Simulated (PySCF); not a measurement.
PySCF input:

```python
from pyscf import gto, scf, dft

mol = gto.M(
    atom='''
    F     1.52215281   -0.02449207    0.02666782
    Si    0.00000000    0.00000000    0.00000000
    F    -0.73994970    1.33066329   -0.00835788
    F    -0.78220311   -1.30617122   -0.01830993
    ''',
    basis='def2-tzvpd',
    charge=1,
    spin=0,
    verbose=4,
)

mf = dft.RKS(mol, xc='bp86').density_fit(auxbasis='def2-universal-jkfit')
mf.grids.level = 3
mf.conv_tol = 1e-9
mf.max_cycle = 100
mf.max_memory = 1500
mf.kernel()
if not mf.converged:
    mf = mf.newton()
    mf.kernel(mf.make_rdm1())
mf.analyze()
```

Q: Predict the final energy.

A: -588.99429 Eh (BP86/def2-TZVPD).
